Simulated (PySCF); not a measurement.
Gas-phase reaction: 2 AlH₃.NH₃ + 2 N₂ = 2 AlH₃ + 3 N₂H₂

Energies from PySCF, thermal terms from the rigid-rotor harmonic-oscillator model, ideal gas at 1 bar. † marks an energy on the PBE0/def2-TZVP geometry and frequencies; other levels use their own. CCSD(T) freezes the core. All species are closed-shell singlets. Adducts (AlH₃.NH₃) have no counterpoise correction, and HF, PBE, BLYP, B3LYP and PBE0 lack dispersion. AlH₃.NH₃, AlH₃: computed as isolated molecules; such fragments, hydroxides, amides, oligomers or adducts are transient or little studied in the gas. CCSD(T) isn't extrapolated to the basis-set limit.

ωB97M-V/def2-TZVP† gives ΔH°(298 K) = 907 kJ.

Q: What do PBE0/def2-TZVP, M06-2X/def2-TZVP†, CCSD(T)/def2-TZVPP† give?

A: PBE0/def2-TZVP: 879 kJ; M06-2X/def2-TZVP†: 928 kJ; CCSD(T)/def2-TZVPP†: 925 kJ. For scale, ΔH°(298 K) is 907 kJ at this level, 900 kJ at ωB97X-V/def2-TZVP†, and runs from 520 to 998 kJ over the 20 levels computed.
